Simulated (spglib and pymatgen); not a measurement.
Space group C2/m (No. 12); a = 10.611 Å, b = 7.339 Å, c = 6.790 Å, α = 90.00°, β = 105.26°, γ = 90.00°

| atom | site | symmetry | x | y | z |
|---|---|---|---|---|---|
| Yb | 4i | m | 0.2326 | 0.0000 | 0.1108 |
| Mo | 4i | m | 0.1362 | 0.5000 | 0.2680 |
| Cl | 4i | m | 0.0078 | 0.0000 | 0.7595 |
| O | 8j | 1 | 0.1973 | 0.3108 | 0.1548 |
| O | 4i | m | 0.4600 | 0.0000 | 0.2066 |
| O | 4i | m | 0.3002 | 0.0000 | 0.4600 |

How many optical modes are there at Γ, of which symmetry, and which show in IR and Raman spectra?

Point group 2/m, 14 atoms in the primitive cell, 42 modes. Γ = 13Ag + 8Bg + 8Au + 13Bu. Acoustic: Au + 2Bu. IR active: 7Au + 11Bu. Raman active: 13Ag + 8Bg. Silent: none. (Labels as in phonopy's character tables, standard setting.)

The structure is the DFT-relaxed one (GGA, GGA+U or r2SCAN) of Materials Project entry mp-647629. By spglib and pymatgen, symprec 0.01 Å.
